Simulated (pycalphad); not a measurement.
Source of the numbers: pycalphad with the COST 507 light-alloy database (1999); pressure 1 atm. These are 1990s assessments: newer ones move some temperatures and phases. Kinetics are ignored, which matters at the lower temperatures.

**Al-13.4Fe (at.%): equilibrium cooling sequence**

```csv
T (°C),phases above,phases below
1079.2,liquid,AL13FE4 + liquid
654.0,AL13FE4 + liquid,AL13FE4 + fcc
```

Changes were sought between steps of 40 K, so a narrower field can be missed.

Database names, with the compositions (at.%) that they take in these runs: AL13FE4: Al 76 Fe 24.
